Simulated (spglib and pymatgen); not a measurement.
Simulated powder pattern, Cu Kα1, λ = 1.54056 Å (kinematic, ideal powder, no thermal factors, no anomalous dispersion; the 14 strongest lines at most, above 1 %, up to 2θ = 90°):

| 2θ (°) | I/Imax (%) |
|---|---|
| 13.56 | 20 |
| 14.53 | 35 |
| 16.80 | 29 |
| 27.32 | 97 |
| 27.54 | 21 |
| 27.99 | 26 |
| 29.30 | 100 |
| 31.38 | 40 |
| 33.06 | 18 |
| 33.45 | 26 |
| 33.98 | 23 |
| 46.92 | 26 |
| 49.30 | 18 |
| 55.72 | 21 |

Task: To which candidate does the pattern belong?
A. KHo(WO4)2, C2/c (No. 15), a = 10.8912 Å, b = 10.5431 Å, c = 7.4739 Å, α = γ = 90.00°, β = 130.33°
B. HoWBrO4, P-1 (No. 2), a = 6.9870 Å, b = 7.2992 Å, c = 11.0200 Å, α = 103.82°, β = 108.00°, γ = 94.29°
C. KPr(WO4)2, C2/m (No. 12), a = 10.4126 Å, b = 11.0003 Å, c = 7.6278 Å, α = γ = 90.00°, β = 125.86°
D. LiHo(WO4)2, P2/c (No. 13), a = 5.0891 Å, b = 5.9269 Å, c = 10.9846 Å, α = γ = 90.00°, β = 113.73°

Result: A, KHo(WO4)2, C2/c (No. 15), a = 10.8912 Å, b = 10.5431 Å, c = 7.4739 Å, α = γ = 90.00°, β = 130.33°

Other candidates: LiHo(WO4)2, DFT-relaxed, Materials Project mp-1191729; KPr(WO4)2, DFT-relaxed, Materials Project mp-1211425; HoWBrO4, DFT-relaxed, Materials Project mp-1192451.

The structure is the DFT-relaxed one (GGA, GGA+U or r2SCAN) of Materials Project entry mp-1192188. Analysis: spglib and pymatgen, 0.01 Å.
